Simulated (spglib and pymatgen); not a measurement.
**Tm(Al$_{2}$Fe)$_{4}$ in I4/mmm**

Space group I4/mmm (No. 139); a = b = 8.672 Å, c = 5.029 Å, α = β = γ = 90.00°

| atom | site | symmetry | x | y | z |
|---|---|---|---|---|---|
| Tm | 2a | 4/mmm | 0.0000 | 0.0000 | 0.0000 |
| Al | 8i | m2m. | 0.0000 | 0.3378 | 0.0000 |
| Al | 8j | m2m. | 0.0000 | 0.2194 | 0.5000 |
| Fe | 8f | ..2/m | 0.2500 | 0.2500 | 0.2500 |

In the conventional cell, repeated periodically, the Al atom at (0.0000, 0.2194, 0.5000) of the first cell is replaced by Sc; no atom relaxes.

### Question
Give the symmetry of the changed crystal and its independent sites.

### Answer
Orthorhombic, point group mm2 (order 4, from 16), Pearson symbol oP26. Sites in one of the equivalent settings:

Space group Pmm2 (No. 25); a = 5.029 Å, b = c = 8.672 Å, α = β = γ = 90.00°

| atom | site | symmetry | x | y | z |
|---|---|---|---|---|---|
| Tm | 1a | mm2 | 0.0000 | 0.0000 | 0.0000 |
| Al | 1a | mm2 | 0.0000 | 0.0000 | 0.3378 |
| Al | 1a | mm2 | 0.0000 | 0.0000 | 0.6622 |
| Al | 2h | m.. | 0.5000 | 0.1622 | 0.5000 |
| Al | 1c | mm2 | 0.5000 | 0.0000 | 0.7806 |
| Sc | 1c | mm2 | 0.5000 | 0.0000 | 0.2194 |
| Al | 2g | m.. | 0.0000 | 0.2806 | 0.5000 |
| Fe | 4i | 1 | 0.7500 | 0.7500 | 0.7500 |
| Tm | 1d | mm2 | 0.5000 | 0.5000 | 0.5000 |
| Al | 1d | mm2 | 0.5000 | 0.5000 | 0.8378 |
| Al | 1d | mm2 | 0.5000 | 0.5000 | 0.1622 |
| Al | 2g | m.. | 0.0000 | 0.3378 | 0.0000 |
| Al | 1b | mm2 | 0.0000 | 0.5000 | 0.2806 |
| Al | 1b | mm2 | 0.0000 | 0.5000 | 0.7194 |
| Al | 2h | m.. | 0.5000 | 0.2194 | 0.0000 |
| Fe | 4i | 1 | 0.2500 | 0.2500 | 0.2500 |

The structure is the DFT-relaxed one (GGA, GGA+U or r2SCAN) of Materials Project entry mp-1104873. (spglib and pymatgen; tolerance 0.01 Å.)
